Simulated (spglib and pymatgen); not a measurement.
Space group Cmcm (No. 63); a = 3.9982 Å, b = 16.3692 Å, c = 3.9419 Å, α = β = γ = 90.00°

```
atom  site  symmetry       x       y       z
----  ----  --------  ------  ------  ------
Y       4c       m2m  0.0000  0.3940  0.2500
Si      4c       m2m  0.0000  0.0406  0.2500
Si      4c       m2m  0.0000  0.2501  0.7500
Ni      4c       m2m  0.0000  0.1781  0.2500
```

Which reflections appear in the electron diffraction pattern down [112]?

one of each Friedel pair, out to 0.94 1/Å (kinematic intensities, thin crystal, no double diffraction; above 0.5 % of the strongest):

```csv
hkl,g (1/Å),d (Å),I (%)
0 2 -1,0.282,3.551,2.8
1 1 -1,0.361,2.767,32
1 -3 1,0.401,2.496,100
2 -2 0,0.515,1.942,1.7
0 4 -2,0.563,1.776,2.2
2 -4 1,0.612,1.635,10
1 -5 2,0.643,1.556,41
2 2 -2,0.723,1.383,0.9
3 -1 -1,0.794,1.259,8.6
2 -6 2,0.801,1.248,1.1
0 6 -3,0.845,1.184,17
3 -5 1,0.849,1.178,3.6
1 5 -3,0.857,1.166,3.6
1 -7 3,0.908,1.101,2.4
2 4 -3,0.943,1.061,4.3
```

Structure: Materials Project mp-1206088, relaxed with DFT. Worked out with spglib and pymatgen to 0.01 Å.
